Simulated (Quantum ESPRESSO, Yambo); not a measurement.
G0W0 results for Ba$_{2}$PCl at -1.5 % isotropic strain

```
Ba2PCl
1.0
    2.25879     1.30412     7.33360
   -2.25879     1.30412     7.33360
    0.00000    -2.60823     7.33360
P Cl Ba
1 1 2
Cartesian
  0.00000   0.00000  11.00040
  0.00000   0.00000   0.00000
  0.00000   0.00000  16.65468
  0.00000   0.00000   5.34612
```

The PBEsol cell relaxed from Materials Project entry mp-27869 was given an isotropic strain of -1.5 % on all lattice vectors, and the atoms were relaxed again.

Starting point: norm-conserving PBEsol (Quantum ESPRESSO, 58 Ry, no spin-orbit coupling). G0W0 in Yambo: 4×4×4 Γ-centred k mesh, 146 bands and a 6 Ry block in the screening, 146 bands in G with the Bruneval-Gonze terminator, plasmon pole fitted at 27.2 eV.

```
Property                                            Result
-------------------------------------------------  -------
PBEsol gap along the band path                     0.90 eV
PBEsol gap between the mesh's edge points (F → F)  0.90 eV
G0W0 gap between the same points                   1.89 eV
```

```
k point  band  E PBEsol (eV)  E QP (eV)  shift (eV)     Z
-------  ----  -------------  ---------  ----------  ----
Γ          VB          -0.08      -0.79       -0.71  0.78
Γ          CB           2.06       2.30        0.25  0.83
L          VB          -0.08      -0.79       -0.70  0.78
L          CB           1.91       2.25        0.34  0.81
F          VB           0.00      -0.71       -0.71  0.78
F          CB           0.90       1.18        0.28  0.82
```

Energies count from the PBEsol valence-band maximum.

Convergence of the G0W0 settings was not tested.
